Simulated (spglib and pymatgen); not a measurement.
Space group P-3m1 (No. 164); a = 4.522 Å, b = 4.522 Å, c = 11.091 Å, α = 90.00°, β = 90.00°, γ = 120.00°

```json
[
 {"atom": "K", "site": "1b", "symmetry": "-3m.", "x": "0.0000", "y": "0.0000", "z": "0.5000"},
 {"atom": "K", "site": "2d", "symmetry": "3m.", "x": "0.3333", "y": "0.6667", "z": "0.1770"},
 {"atom": "Br", "site": "1a", "symmetry": "-3m.", "x": "0.0000", "y": "0.0000", "z": "0.0000"},
 {"atom": "Cl", "site": "2d", "symmetry": "3m.", "x": "0.6667", "y": "0.3333", "z": "0.3383"}
]
```

### Question
Generate every atomic position in the conventional cell.

### Answer
6 atoms, in fractional coordinates:

| atom | x | y | z |
|---|---|---|---|
| K | 0.0000 | 0.0000 | 0.5000 |
| K | 0.3333 | 0.6667 | 0.1770 |
| K | 0.6667 | 0.3333 | 0.8230 |
| Br | 0.0000 | 0.0000 | 0.0000 |
| Cl | 0.3333 | 0.6667 | 0.6617 |
| Cl | 0.6667 | 0.3333 | 0.3383 |

Structure: Materials Project mp-1223790, relaxed with DFT. By spglib and pymatgen, symprec 0.01 Å.
